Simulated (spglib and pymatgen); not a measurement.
YbP in Fm-3m

Space group Fm-3m (No. 225); a = 5.800 Å, b = 5.800 Å, c = 5.800 Å, α = 90.00°, β = 90.00°, γ = 90.00°

| atom | site | symmetry | x | y | z |
|---|---|---|---|---|---|
| Yb | 4b | m-3m | 0.5000 | 0.5000 | 0.5000 |
| P | 4a | m-3m | 0.0000 | 0.0000 | 0.0000 |

**Question.** List all atoms of the conventional cell.

**Answer.** 8 atoms, in fractional coordinates:

```json
[
 {"atom": "Yb", "x": "0.0000", "y": "0.0000", "z": "0.5000"},
 {"atom": "Yb", "x": "0.0000", "y": "0.5000", "z": "0.0000"},
 {"atom": "Yb", "x": "0.5000", "y": "0.0000", "z": "0.0000"},
 {"atom": "Yb", "x": "0.5000", "y": "0.5000", "z": "0.5000"},
 {"atom": "P", "x": "0.0000", "y": "0.0000", "z": "0.0000"},
 {"atom": "P", "x": "0.0000", "y": "0.5000", "z": "0.5000"},
 {"atom": "P", "x": "0.5000", "y": "0.0000", "z": "0.5000"},
 {"atom": "P", "x": "0.5000", "y": "0.5000", "z": "0.0000"}
]
```

Structure: Materials Project mp-2390, relaxed with DFT. By spglib and pymatgen, symprec 0.01 Å.
